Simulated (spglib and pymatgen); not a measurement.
## PdPb$_{2}$Se$_{2}$(ClO$_{3}$)$_{2}$ in P2₁/c

```cif
data_Cl4O12Pb4Pd2Se4
_chemical_formula_sum 'Pd2 Pb4 Se4 Cl4 O12'
_space_group_name_H-M_alt 'P21/c'
_space_group_IT_number 14
_space_group_name_Hall '-P 2ybc'
_cell_length_a 8.33502
_cell_length_b 5.28934
_cell_length_c 13.12026
_cell_angle_alpha 90.000
_cell_angle_beta 124.172
_cell_angle_gamma 90.000
loop_
_atom_site_label
_atom_site_type_symbol
_atom_site_symmetry_multiplicity
_atom_site_Wyckoff_symbol
_atom_site_fract_x
_atom_site_fract_y
_atom_site_fract_z
_atom_site_occupancy
Pd1 Pd 2 d 0.50000 0.00000 0.50000 1
Pb1 Pb 4 e 0.16390 0.44486 0.19402 1
Se1 Se 4 e 0.21205 0.46490 0.47579 1
Cl1 Cl 4 e 0.55897 0.42052 0.19063 1
O1 O 4 e 0.06143 0.61827 0.33863 1
O2 O 4 e 0.32826 0.30108 0.41993 1
O3 O 4 e 0.06900 0.23640 0.47694 1
```

**Question.** How many optical modes are there at Γ, of which symmetry, and which show in IR and Raman spectra?

**Answer.** Point group 2/m, 26 atoms in the primitive cell, 78 modes. Γ = 18Ag + 18Bg + 21Au + 21Bu. Acoustic: Au + 2Bu. IR active: 20Au + 19Bu. Raman active: 18Ag + 18Bg. Silent: none. (Labels as in phonopy's character tables, standard setting.)

Structure: Materials Project mp-1194403, relaxed with DFT. Worked out with spglib and pymatgen to 0.01 Å.
